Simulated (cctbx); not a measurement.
## Accept or mend?

Cell a = 10.7320 Å, b = 10.7320 Å, c = 10.7320 Å, α = 90.00°, β = 90.00°, γ = 90.00°; space group I-43m (no. 217). The compound is Mg16Ga12Sn.

Simulated single-crystal data (cctbx): synchrotron X-rays, λ = 0.6889 Å, to d = 0.7 Å, 80 % of the full sphere, strongest reflection 70000 counts, noise from counting, a 1.5 % proportional error and a noise floor of 2 counts (s.d.); no absorption.

An anisotropic refinement with weights 1/σ² prints:

```text
Rint 0.017, 387 unique reflections to 0.70 A
cycle     R1     wR2    GooF  max shift (A)
   1  0.0703  0.1728  23.159   0.00938
   2  0.0320  0.0860  11.527   0.00005
final R1 0.0320 wR2 0.0860 GooF 11.527  parameters 16  data/parameter 24.2
atom        x        y        z      Ueq    occ   su(xyz)  su(Uiso or U11)
Sn1    0.00000  0.00000  0.00000   0.0085  1.000  0.00000  0.0003
Y1     0.09088  0.09088  0.28077   0.0224  1.000  0.00009  0.0003
Mg1    0.14274  0.14274  0.54335   0.0169  1.000  0.00028  0.0008
Mg2    0.17345  0.17345  0.82655   0.0149  1.000  0.00028  0.0008
difference map: max 2.69 min -0.63 rms 0.20
Q1    0.0000  0.0000  0.0000    2    2.70  0.00 A from Sn1
Q2    0.1839  0.1839  0.8161    8    1.13  0.19 A from Mg2
Q3    0.0241  0.3444  0.3444   24    0.84  0.28 A from Mg1
Q4    0.0000  0.0000  0.3708   12    0.64  1.68 A from Y1
Q5    0.0000  0.0000  0.4638   12    0.56  2.17 A from Mg1
Q6    0.0876  0.0876  0.2800   24    0.48  0.05 A from Y1
```

Q: Accept it or mend it, and why?

Mend it. The fault: wrong element: Y1 is Ga. Against the right model at the same level, R1 goes from 0.0031 to 0.0320 and GooF from 0.97 to 11.53, U of Sn1 shrinks from 0.0116 to 0.0085 Å², U of Mg2 shrinks from 0.0195 to 0.0149 Å², U of Y1 swells from 0.0179 to 0.0224 Å² and the top difference peak, 2.7 e/Å³, lies on Sn1. Y1 has 8 electrons too many and its U swells to shed them, as expected.

The compound is Mg16Ga12Sn. The right model at the same level gives:

```text
Rint 0.017, 387 unique reflections to 0.70 A
cycle     R1     wR2    GooF  max shift (A)
   1  0.0219  0.0613   8.208   0.00276
   2  0.0031  0.0073   0.973   0.00000
final R1 0.0031 wR2 0.0073 GooF 0.973  parameters 16  data/parameter 24.2
atom        x        y        z      Ueq    occ   su(xyz)  su(Uiso or U11)
Sn1    0.00000  0.00000  0.00000   0.0116  1.000  0.00000  0.0000
Ga1    0.09090  0.09090  0.28080   0.0179  1.000  0.00001  0.0000
Mg1    0.14258  0.14258  0.54282   0.0209  1.000  0.00002  0.0001
Mg2    0.17302  0.17302  0.82698   0.0195  1.000  0.00002  0.0001
Flack x: -0.004(3)
Hooft y: 0.002(4)  Bijvoet pairs: 166
difference map: max 0.08 min -0.07 rms 0.02
Q1    0.1403  0.1403  0.1403    8    0.08  1.68 A from Ga1
Q2    0.1459  0.1459  0.8541    8    0.07  0.50 A from Mg2
Q3    0.0632  0.1340  0.2196   48    0.07  0.86 A from Ga1
Q4    0.0440  0.0440  0.3720   24    0.06  1.21 A from Ga1
Q5    0.0000  0.0000  0.3123   12    0.06  1.42 A from Ga1
Q6    0.0324  0.0324  0.9676    8    0.06  0.60 A from Sn1
```

Isotropic U is held between 0.0001 and 1 Å² by the program, and listed peak heights are interpolated, so they can pass the grid's maximum.

This is a model crystal, built by substitution and not relaxed, with assumed displacement parameters.

What the underlying runs cost (cctbx, Mg16Ga12Sn), all on 1 thread of Arm Neoverse V2, shared host:

| run | wall time |
| --- | --- |
| refinement | 0.5 s |
| refinement (altered settings) | 0.49 s |

[Middle refinement cycles are left out of these outputs.]

[Logs are printed without paths, hosts, clocks, repeated set-up lines and the standing remarks that a program may print on its own settings, such as how far it seeks lower states.]
